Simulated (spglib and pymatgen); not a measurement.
A powder of Mg2Tl is hexagonal.

Simulated powder pattern, Ag Kα, λ = 0.560885 Å (kinematic, ideal powder, no thermal factors, no anomalous dispersion; the 18 strongest lines at most, above 1 %, up to 2θ = 30°):

```
2θ (°)  I/Imax (%)
------  ----------
7.99           100
9.85            61
11.82           16
12.69           48
13.85           48
15.01           53
16.01           20
17.45          9.8
18.83           21
19.21           23
21.23           20
22.02           24
22.35           26
23.76           13
26.10           10
27.34           11
27.61           18
29.92          8.8
```

Task: Index the lines and give the lattice centring and cell parameters.

Result: Centring P, a = b = 8.055 Å, c = 3.698 Å, α = β = 90.00°, γ = 120.00°. Lines: 7.99° (1 1 -2 0), 9.85° (1 0 -1 1), 11.82° (1 1 -2 1), 12.69° (2 0 -2 1), 13.85° (3 0 -3 0), 15.01° (2 1 -3 1), 16.01° (2 2 -4 0), 17.45° (0002), 18.83° (3 1 -4 1), 19.21° (1 1 -2 2), 21.23° (4 1 -5 0), 22.02° (3 2 -5 1), 22.35° (3 0 -3 2), 23.76° (2 2 -4 2), 26.10° (4 2 -6 1), 27.34° (5 1 -6 1), 27.61° (4 1 -5 2), 29.92° (3 3 -6 2). The structure behind the pattern has space group P-62m (No. 189); the lines alone need not fix it.

Coordinates from mp-567244 of the Materials Project (computed, not measured). Worked out with spglib and pymatgen to 0.01 Å.
